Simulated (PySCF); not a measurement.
Mg(Et)(GeH3) (C₂H₈GeMg), SMILES [GeH3][Mg][CH2]C. Atoms are numbered in the order given.

```xyz
12

Mg     0.5036    -0.5671    -0.2520
C      1.6887    -1.8919    -1.3940
C      1.5865    -1.7472    -2.9226
H      1.4261    -2.9260    -1.0992
H      2.7422    -1.7675    -1.0776
H      1.8859    -0.7415    -3.2663
H      0.5577    -1.9110    -3.2883
H      2.2290    -2.4667    -3.4638
Ge    -0.9562     1.0645     1.1456
H     -1.0009     0.7334     2.6641
H     -0.4885     2.5460     1.0840
H     -2.4490     1.1091     0.7132
```

Coordinates come from a B3LYP-D3(BJ)/def2-SVP optimisation. The structure was generated by enumeration; whether it is a known compound was not checked. One conformer was computed; it need not be the lowest.

These are PBE/def2-TZVP (PySCF) values and carry that method's errors.

Gas-phase values at a fixed geometry.

```
Quantity                                                                                                        Result
---------------------------------------------------------------------------------------------  -----------------------
total energy                                                                                       -2357.55401 hartree
highest occupied level                                                                                        -5.24 eV
lowest empty level                                                                                            -1.47 eV
orbital gap                                                                                                    3.77 eV
dipole moment                                                                                                   1.46 D
quadrupole, principal values (traceless, Buckingham form, about the centre of nuclear charge)   -12.55, 5.78, 6.76 D·Å
mean static polarisability                                                                      100.5 bohr³ (14.89 Å³)
polarisability, principal values                                                               79.9, 83.1, 138.4 bohr³
```
